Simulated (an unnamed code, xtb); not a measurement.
One start, two levels: [ZrF2(CH3)]+, start shape: T-shaped, trans C/F.

```xyz
7

Zr    -0.3788    -1.0901    -0.6562
C      0.4143     0.5910     1.1133
H      0.5810     0.0734     2.0581
H      1.3446     1.0540     0.7842
H     -0.3453     1.3606     1.2503
F     -1.1118    -2.6440    -2.2917
F     -0.5040     0.6550    -2.2581
```
Charge +1, spin multiplicity 1.

With GFN2-xTB (xtb 6.7.1) the first stationary point (first-order saddle, 99i cm⁻¹; Cs, planar with angles of 106°, 107° and 147°, probably held by the symmetry of the start) lies 66.4 kcal/mol below the start; after following the imaginary mode down by a further 5.22 kcal/mol, the intended bonds are there, in a shape that is pyramidal, angles summing to 302°; point group Cs.

### Question
What does PBE0-D3(BJ)/def2-TZVP with def2 ECPs, restricted (unnamed code) give from the same start?

### Answer
The same connectivity: the first stationary point (saddle of order 2, 147i, 53i cm⁻¹; Cs, trigonal planar, probably held by the symmetry of the start) lies 149.5 kcal/mol below the start; after following the imaginary mode down by a further 6.36 kcal/mol, the intended bonds are there, in a shape that is pyramidal, angles summing to 319°; point group Cs.
Bonds (Å): Zr1–C2 2.126, Zr1–F6 1.841, Zr1–F7 1.841, C2–H3 1.099, C2–H4 1.099, C2–H5 1.098; angles (°): C2–Zr1–F6 103.9, C2–Zr1–F7 103.9, F6–Zr1–F7 110.7, Zr1–C2–H3 110.3, Zr1–C2–H4 110.3, Zr1–C2–H5 110.8, H3–C2–H4 109.8, H3–C2–H5 107.8, H4–C2–H5 107.8.  Bonds are judged by distance (1.2 times the sum of covalent radii, 1.32 for bridging hydrogen, 1.5 where pieces are held stiffly; atoms across a flat four-ring of two O, N, S or halogen bridges, and doubly bridged s-block atoms, are not joined).
